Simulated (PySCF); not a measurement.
FH4InN2, SMILES [NH2][In]([NH2])[F].

The structure is a stationary point at PBE0-D3(BJ)/def2-SVP. The def2 effective core potentials stand for the cores of In; spin–orbit coupling is left out. The values are those of a single conformer.

These are PySCF with ωB97X/def2-TZVP values and carry that method's errors.

Symmetry labels are those of the subgroup Cs that the program uses (full group Cs).

Computed valence orbital energies around the gap with their symmetry:
```json
[
 {"orbital": "HOMO−7", "symmetry": "A\"", "energy (eV)": "-15.89"},
 {"orbital": "HOMO−6", "symmetry": "A'", "energy (eV)": "-15.15"},
 {"orbital": "HOMO−5", "symmetry": "A\"", "energy (eV)": "-13.01"},
 {"orbital": "HOMO−4", "symmetry": "A'", "energy (eV)": "-12.68"},
 {"orbital": "HOMO−3", "symmetry": "A'", "energy (eV)": "-12.47"},
 {"orbital": "HOMO−2", "symmetry": "A\"", "energy (eV)": "-12.05"},
 {"orbital": "HOMO−1", "symmetry": "A'", "energy (eV)": "-10.51"},
 {"orbital": "HOMO", "symmetry": "A\"", "energy (eV)": "-9.84"},
 {"orbital": "LUMO", "symmetry": "A'", "energy (eV)": "0.47"},
 {"orbital": "LUMO+1", "symmetry": "A'", "energy (eV)": "1.56"},
 {"orbital": "LUMO+2", "symmetry": "A'", "energy (eV)": "2.25"},
 {"orbital": "LUMO+3", "symmetry": "A\"", "energy (eV)": "2.33"}
]
```
